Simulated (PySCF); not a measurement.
GeH₄Se₂, SMILES [SeH][GeH2][SeH]. Atoms are numbered in the order given.

```xyz
7

Ge     0.0000     0.0000     0.8763
Se    -1.9584    -0.0265    -0.4298
Se     1.9584     0.0265    -0.4298
H     -0.0983    -1.2681     1.7403
H      0.0983     1.2681     1.7403
H     -1.5767     1.1991    -1.1482
H      1.5767    -1.1991    -1.1482
```
Charge 0, spin multiplicity 1.

Geometry optimised at PBE0-D3(BJ)/def2-SVP. This is a generated structure with no PubChem entry under its InChIKey; it may be hypothetical. One conformer was computed; it need not be the lowest.

These are ωB97X/def2-TZVP (PySCF) values and carry that method's errors.

```
Property                                                                                                        Result
---------------------------------------------------------------------------------------------  -----------------------
total energy                                                                                       -6882.67750 hartree
point group                                                                                                         C2
highest occupied level                                                                                        -9.18 eV
lowest empty level                                                                                             0.97 eV
orbital gap                                                                                                   10.15 eV
dipole moment                                                                                                   0.34 D
quadrupole, principal values (traceless, Buckingham form, about the centre of nuclear charge)    -6.21, 2.33, 3.89 D·Å
mean static polarisability                                                                       84.4 bohr³ (12.51 Å³)
polarisability, principal values                                                               68.5, 77.6, 107.3 bohr³
```
